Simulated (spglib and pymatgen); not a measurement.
```cif
data_B4Fe8
_chemical_formula_sum 'Fe8 B4'
_space_group_name_H-M_alt 'I4/mcm'
_space_group_IT_number 140
_space_group_name_Hall '-I 4 2c'
_cell_length_a 5.09139
_cell_length_b 5.09139
_cell_length_c 4.23026
_cell_angle_alpha 90.000
_cell_angle_beta 90.000
_cell_angle_gamma 90.000
loop_
_atom_site_label
_atom_site_type_symbol
_atom_site_symmetry_multiplicity
_atom_site_Wyckoff_symbol
_atom_site_fract_x
_atom_site_fract_y
_atom_site_fract_z
_atom_site_occupancy
Fe1 Fe 8 h 0.33245 0.16755 0.00000 1
B1 B 4 a 0.00000 0.00000 0.25000 1
```

Q: Decompose the zone-centre vibrations into irreducible representations and say which are IR or Raman active.

A: Point group 4/mmm, 6 atoms in the primitive cell, 18 modes. Γ = A1g + 2A2g + B1g + B2g + 2Eg + 2A2u + B1u + 3Eu. Acoustic: A2u + Eu. IR active: A2u + 2Eu. Raman active: A1g + B1g + B2g + 2Eg. Silent: 2A2g + B1u. (Labels as in phonopy's character tables, standard setting.)

Coordinates from mp-1915 of the Materials Project (computed, not measured). Analysis: spglib and pymatgen, 0.01 Å.
